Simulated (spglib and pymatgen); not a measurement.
## Rb2IrF6: a form to analyse

A powder of Rb2IrF6 is trigonal.

Simulated powder pattern, Cu Kα, λ = 1.54184 Å (kinematic, ideal powder, no thermal factors, no anomalous dispersion; the 18 strongest lines at most, above 1 %, up to 2θ = 90°):

```
2θ (°)  I/Imax (%)
------  ----------
17.22           35
18.63           16
25.48          100
30.06           58
35.60           14
39.80           52
41.80           30
50.67           30
52.34           24
53.37           12
61.54           22
62.47           14
66.81           12
68.60           13
76.68          6.9
78.02           10
82.83          6.8
84.49          8.0
```

Q: Index the lines and give the lattice centring and cell parameters.

A: Centring P, a = 5.946 Å, b = 5.946 Å, c = 4.762 Å, α = 90.00°, β = 90.00°, γ = 120.00°. Lines: 17.22° (1 0 -1 0), 18.63° (0001), 25.48° (0 1 -1 1)+(1 0 -1 1), 30.06° (1 1 -2 0), 35.60° (1 1 -2 1), 39.80° (2 0 -2 1)+(0 2 -2 1), 41.80° (1 0 -1 2)+(0 1 -1 2), 50.67° (1 2 -3 1)+(2 1 -3 1), 52.34° (0 2 -2 2)+(2 0 -2 2), 53.37° (3 0 -3 0), 61.54° (2 1 -3 2)+(1 2 -3 2), 62.47° (2 2 -4 0), 66.81° (1 1 -2 3), 68.60° (3 1 -4 1)+(1 3 -4 1), 76.68° (0 4 -4 1), 78.02° (1 3 -4 2)+(3 1 -4 2), 82.83° (0 3 -3 3)+(3 0 -3 3), 84.49° (2 3 -5 1)+(3 2 -5 1). The structure behind the pattern has space group P-3m1 (No. 164); the lines alone need not fix it.

Coordinates from mp-554337 of the Materials Project (computed, not measured). Worked out with spglib and pymatgen to 0.01 Å.
